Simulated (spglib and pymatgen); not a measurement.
# Sm$_{3}$S$_{4}$ in I-43d

Space group I-43d (No. 220); a = 8.470 Å, b = 8.470 Å, c = 8.470 Å, α = 90.00°, β = 90.00°, γ = 90.00°

```csv
atom,site,symmetry,x,y,z
Sm,12b,-4..,0.1250,0.5000,0.2500
S,16c,.3.,0.1768,0.1768,0.1768
```

In the conventional cell, repeated periodically, the Sm atom at (0.1250, 0.5000, 0.2500) of the first cell is removed; no atom relaxes.

Question: Which space group has the crystal after this change?

Answer: Tetragonal, point group -4 (order 4, from 24), Pearson symbol tP27. Geometry alone; nothing is said of energy. Sites in one of the equivalent settings:

Space group P-4 (No. 81); a = b = c = 8.470 Å, α = β = γ = 90.00°

```
atom  site  symmetry       x       y       z
----  ----  --------  ------  ------  ------
Sm      4h         1  0.3750  0.7500  0.3750
Sm      4h         1  0.2500  0.1250  0.1250
Sm      2g       2..  0.0000  0.5000  0.2500
S       4h         1  0.5732  0.1768  0.0518
S       4h         1  0.1768  0.0732  0.8018
S       4h         1  0.3232  0.4268  0.3018
S       4h         1  0.3232  0.0732  0.4482
Sm      1b      -4..  0.0000  0.0000  0.5000
```

The structure is the DFT-relaxed one (GGA, GGA+U or r2SCAN) of Materials Project entry mp-2038. Worked out with spglib and pymatgen to 0.01 Å.
